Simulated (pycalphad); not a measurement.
CALPHAD calculation (pycalphad, COST 507 light-alloy database (1999)), 1 atm. The database dates from 1999; later assessments differ in places, in temperatures and in the compounds included. Phase fractions are per mole of atoms.

Q: Give the equilibrium state of Al-10.42Zn-23.36Sn (wt.%) at 825 K.

A: FCC_A1, fraction 0.752, with 7.3 Zn, 0.54 Sn wt.%; LIQUID, fraction 0.248, with 15.1 Zn, 57.3 Sn wt.%.

Q: Give the equilibrium state of Al-10.42Zn-23.36Sn (wt.%) at 450 K.

A: 
```
T = 450.00 K, P = 101325 Pa, N = 1 mol of atoms
G = -14772 J/mol, H = 4465 J/mol, S = 42.75 J/(mol K)  (SER reference)
chemical potentials (J/mol): Al -13718, Zn -19613, Sn -23997
phase             fraction      x(Al)      x(Zn)      x(Sn)
FCC_A1              0.9148     0.9542     0.0458   1.17e-05
BCT_A5              0.0707     0.0050     0.0054     0.9895
HCP_ZN              0.0145     0.0046     0.9951   0.000316
```

FCC_A1 is fcc; HCP_ZN is hcp (Zn); BCT_A5 is bct (Sn).
